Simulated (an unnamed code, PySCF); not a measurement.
Spin states of Cl2OW (SMILES [O]=[W]([Cl])[Cl]), each relaxed with B3LYP-D3(BJ)/def2-TZVP.
State 1 (charge 0, multiplicity 3):
```xyz
4

W     -0.115    -0.074    -0.034
O     -1.352    -1.195    -0.285
Cl    -0.364     2.062    -0.822
Cl     1.773    -0.726     1.085
```
State 2 (charge 0, multiplicity 1):
```xyz
4

W     -0.0397    -0.0061    -0.0192
O     -1.2706    -1.1212    -0.2685
Cl    -0.4706     2.0265    -0.8621
Cl     1.7229    -0.8322     1.0937
```

| level | energy of the multiplicity-1 state less that of the multiplicity-3 state (kcal/mol) | cost |
|---|---|---|
| PBE/def2-TZVPP | 3.43 | ×1 |
| PBE-D3(BJ)/def2-TZVPP | 3.41 | ×1 |
| BLYP/def2-TZVPP | 0.25 | ×1 |
| B97M-V/def2-TZVPP | 2.49 | ×2 |
| r2SCANh/def2-TZVPP | 8.64 | ×2 |
| PBE0/def2-TZVPP | 7.11 | ×2 |
| PBE0-D3(BJ)/def2-TZVPP | 7.10 | ×2 |
| PBE0-D4/def2-TZVPP | 7.09 | ×2 |
| BHLYP-D3(BJ)/def2-TZVPP | 6.41 | ×1 |
| CAM-B3LYP-D4/def2-TZVPP | 3.71 | ×2 |
| wB97X-V/def2-TZVPP | 1.84 | ×4 |
| B2PLYP/def2-TZVPP | 1.32 | ×3 |
| B2PLYP-D3(BJ)/def2-TZVPP | 1.30 | ×3 |
| CCSD(T)/CBS(def2-SVP, def2-TZVPP) | 1.65 | ×70 |

The rows run from 0.25 (BLYP/def2-TZVPP) to 8.64 kcal/mol (r2SCANh/def2-TZVPP). The dispersion term adds -0.02 in PBE-D3(BJ), -0.01 in PBE0-D3(BJ), -0.02 in PBE0-D4. The 7 functionals in def2-TZVPP without D3 or D4 span 8.40, from BLYP to r2SCANh.

Singlets are restricted, other states unrestricted; no spin–orbit coupling, no relativity up to Kr; see below for the cores. The largest T1 diagnostic is 0.028.

Correlated levels freeze the inner cores; with def2 sets outer-core shells near the valence are correlated too. CBS: X⁻³ extrapolation of the correlation energy, Hartree–Fock from the larger set.

Doubts at one or more of the structures used: a restricted determinant that unrestricted orbitals would lower (B2PLYP/def2-TZVPP, B2PLYP-D3(BJ)/def2-TZVPP, CCSD(T)/CBS(def2-SVP, def2-TZVPP)).

Run with the unnamed code with Gaussian orbitals; PySCF for the dispersion terms. Values without a source in brackets are computed. In def2 rows elements past Kr take small-core potentials, without spin–orbit coupling.

Costs are rough ratios of core time to PBE/def2-TZVPP (about 10 s over the structures, on one shared machine); a dash marks a level with no comparable run of its own.
